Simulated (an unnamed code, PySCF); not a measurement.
Some isomers of C4H5GeO, charge -1, singlet:

A. [GeH2-][c]1ccco1
B. [GeH3][c]1[c-]cco1
C. [GeH3][c]1cc[c-]o1
D. [GeH3][c]1c[c-]co1

Quantity: relative energy (enthalpy at 298 K, with B3LYP-D3(BJ) rigid-rotor harmonic-oscillator terms), kJ/mol. Geometries: B3LYP-D3(BJ)/def2-TZVP minima from the unnamed code, one conformer each, not searched for the lowest. Frequencies are from the unnamed code or PySCF. Unstable Hartree-Fock reference: [GeH3][c]1c[c-]co1. Cores are frozen in the correlated levels unless marked. Spin-orbit coupling is left out. The frozen core is the preceding noble-gas configuration, with the filled d and f shells of earlier blocks. Non-relativistic. CBS marks a two-point X^-3 extrapolation of the correlation energy; Hartree-Fock from the larger set. Anions need diffuse functions, which plain sets lack and def2-D sets hold few of. Values are relative to the lowest entry of each level; other isomers of the formula, not listed, may lie lower.

|  | B97M-V/def2-TZVPD (unnamed code) | HSE06/def2-TZVPD (unnamed code) | MP2/aug-cc-pVTZ (unnamed code) | CCSD(T)/CBS(aug-cc-pVTZ,aug-cc-pVQZ) (unnamed code) |
|---|---|---|---|---|
| A | 0.0 | 0.0 | 0.0 | 0.0 |
| B | 130.4 | 146.6 | 135.4 | 137.5 |
| C | 110.7 | 128.6 | 118.8 | 120.8 |
| D | 133.3 | 149.3 | 135.0 | 141.3 |
